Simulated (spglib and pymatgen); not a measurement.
**Cs2SnF6 in P-3m1**

```cif
data_Cs2F6Sn
_chemical_formula_sum 'Cs2 Sn1 F6'
_space_group_name_H-M_alt 'P-3m1'
_space_group_IT_number 164
_space_group_name_Hall '-P 3 2"'
_cell_length_a 6.30441
_cell_length_b 6.30441
_cell_length_c 5.00400
_cell_angle_alpha 90.000
_cell_angle_beta 90.000
_cell_angle_gamma 120.000
loop_
_atom_site_label
_atom_site_type_symbol
_atom_site_symmetry_multiplicity
_atom_site_Wyckoff_symbol
_atom_site_fract_x
_atom_site_fract_y
_atom_site_fract_z
_atom_site_occupancy
Cs1 Cs 2 d 0.33333 0.66667 0.30307 1
Sn1 Sn 1 a 0.00000 0.00000 0.00000 1
F1 F 6 i 0.30334 0.15167 0.21903 1
```

### Question
Describe the stacking of atomic layers parallel to (100) and the surface mesh of an ideal cut.

### Answer
Surface mesh 5.004 Å × 6.304 Å, angle 90.0°, area 31.55 Å². The stacking repeats (up to a lateral shift) every 5.460 Å. Layers (atoms within 0.1 Å grouped), per mesh:

```json
[
 {"layer": "1", "height (Å)": "0.00", "atoms": "Cs", "formal charge": "+1", "gap to next (Å)": "0.16"},
 {"layer": "2", "height (Å)": "0.16", "atoms": "F", "formal charge": "-1", "gap to next (Å)": "0.83"},
 {"layer": "3", "height (Å)": "0.99", "atoms": "F2", "formal charge": "-2", "gap to next (Å)": "0.83"},
 {"layer": "4", "height (Å)": "1.82", "atoms": "Sn", "formal charge": "+4", "gap to next (Å)": "0.83"},
 {"layer": "5", "height (Å)": "2.65", "atoms": "F2", "formal charge": "-2", "gap to next (Å)": "0.83"},
 {"layer": "6", "height (Å)": "3.48", "atoms": "F", "formal charge": "-1", "gap to next (Å)": "0.16"},
 {"layer": "7", "height (Å)": "3.64", "atoms": "Cs", "formal charge": "+1", "gap to next (Å)": "1.82"}
]
```

With formal charges Cs +1, Sn +4, F -1: the layers are charged, but a repeat unit that starts at layer 1 has no dipole, Tasker type II (non-polar for that cut).

Structure: Materials Project mp-7297, relaxed with DFT. By spglib and pymatgen, symprec 0.01 Å.
